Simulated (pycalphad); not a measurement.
Source of the numbers: pycalphad with the COST 507 light-alloy database (1999); pressure 1 atm. These are 1990s assessments: newer ones move some temperatures and phases. Amounts are mole fractions of atoms. Kinetics are ignored, which matters at the lower temperatures.

Task: Give the equilibrium state of Ta-13.05Ti (at.%) at 3050 K.

Result: liquid, fraction 0.749, with 15.1 Ti at.%; bcc, fraction 0.251, with 7.0 Ti at.%.

Task: Give the equilibrium state of Ta-13.05Ti (at.%) at 500 K.

Result: 
```
T = 500.00 K, P = 101325 Pa, N = 1 mol of atoms
G = -21671 J/mol, H = 5974 J/mol, S = 55.29 J/(mol K)  (SER reference)
chemical potentials (J/mol): Ta -22393, Ti -16864
phase             fraction      x(Ta)      x(Ti)
BCC_A2              0.9167     0.9480     0.0520
HCP_A3              0.0833     0.0053     0.9947
```

BCC_A2 is bcc; HCP_A3 is hcp.
